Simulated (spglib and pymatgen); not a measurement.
## Cd4Te3Se in Pmm2

Space group Pmm2 (No. 25); a = 4.572 Å, b = 9.154 Å, c = 6.431 Å, α = β = γ = 90.00°

```json
[
 {"atom": "Cd", "site": "1a", "symmetry": "mm2", "x": "0.0000", "y": "0.0000", "z": "0.9777"},
 {"atom": "Cd", "site": "2h", "symmetry": "m..", "x": "0.5000", "y": "0.2375", "z": "0.5090"},
 {"atom": "Cd", "site": "1b", "symmetry": "mm2", "x": "0.0000", "y": "0.5000", "z": "0.0060"},
 {"atom": "Te", "site": "2g", "symmetry": "m..", "x": "0.0000", "y": "0.2433", "z": "0.2498"},
 {"atom": "Te", "site": "1d", "symmetry": "mm2", "x": "0.5000", "y": "0.5000", "z": "0.7471"},
 {"atom": "Se", "site": "1c", "symmetry": "mm2", "x": "0.5000", "y": "0.0000", "z": "0.7517"}
]
```

Task: List all atoms of the conventional cell.

Result: 8 atoms, in fractional coordinates:

```json
[
 {"atom": "Cd", "x": "0.0000", "y": "0.0000", "z": "0.9777"},
 {"atom": "Cd", "x": "0.5000", "y": "0.2375", "z": "0.5090"},
 {"atom": "Cd", "x": "0.5000", "y": "0.7625", "z": "0.5090"},
 {"atom": "Cd", "x": "0.0000", "y": "0.5000", "z": "0.0060"},
 {"atom": "Te", "x": "0.0000", "y": "0.2433", "z": "0.2498"},
 {"atom": "Te", "x": "0.0000", "y": "0.7567", "z": "0.2498"},
 {"atom": "Te", "x": "0.5000", "y": "0.5000", "z": "0.7471"},
 {"atom": "Se", "x": "0.5000", "y": "0.0000", "z": "0.7517"}
]
```

Coordinates from mp-1226783 of the Materials Project (computed, not measured). (spglib and pymatgen; tolerance 0.01 Å.)
